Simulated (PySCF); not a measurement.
Gas-phase reaction: borazine + 3 H₂BNH₂ = 3 N₂H₂ + 6 BH₂

Method: PySCF energies (xtb for GFN2) plus ideal-gas RRHO corrections (1 bar). S°(298 K) at PBE0/def2-TZVP differs from the NASA 1993 table for BH₂ (+14 J/mol/K); whether the harmonic model or the table's entry is off was not settled. † marks an energy on the PBE0/def2-TZVP geometry and frequencies; other levels use their own. MP2 and CCSD(T) freeze the core. 6-31G* has spherical d functions here. Open shells (unrestricted): BH₂ (multiplicity 2); the rest are closed-shell singlets. GFN2 has no spin-polarisation term. H₂BNH₂: computed as isolated molecules; such fragments, hydroxides, amides, oligomers or adducts are transient or little studied in the gas. MP2 isn't extrapolated to the basis-set limit; its ΔH°(298 K) is 3322.1 kJ in def2-SVP and 3321.8 kJ in def2-TZVPP. CCSD(T) isn't extrapolated to the basis-set limit. The harmonic model lacks anharmonicity and excited electronic states, which grow with temperature; levels with a mode under 35 cm⁻¹ are left out.

```json
[
 {"level": "CCSD(T)/def2-SVP†", "ΔE electronic, kJ": "3370", "ΔH°(298 K), kJ": "3238", "ΔS°(298 K), J/K": "846", "ΔG°(1800 K), kJ": "1717"},
 {"level": "GFN2-xTB", "ΔE electronic, kJ": "3454", "ΔH°(298 K), kJ": "3332", "ΔS°(298 K), J/K": "841", "ΔG°(1800 K), kJ": "1826"},
 {"level": "HF/6-31G*", "ΔE electronic, kJ": "2986", "ΔH°(298 K), kJ": "2855", "ΔS°(298 K), J/K": "849", "ΔG°(1800 K), kJ": "1325"},
 {"level": "MP2/def2-TZVPP†", "ΔE electronic, kJ": "3453", "ΔH°(298 K), kJ": "3322", "ΔS°(298 K), J/K": "846", "ΔG°(1800 K), kJ": "1801"},
 {"level": "LDA/def2-TZVP†", "ΔE electronic, kJ": "3800", "ΔH°(298 K), kJ": "3668", "ΔS°(298 K), J/K": "846", "ΔG°(1800 K), kJ": "2147"},
 {"level": "ωB97M-V/def2-TZVP†", "ΔE electronic, kJ": "3467", "ΔH°(298 K), kJ": "3336", "ΔS°(298 K), J/K": "846", "ΔG°(1800 K), kJ": "1815"}
]
```
ΔH° is lowest at HF/6-31G* and highest at LDA/def2-TZVP†. No reference value is set beside these.
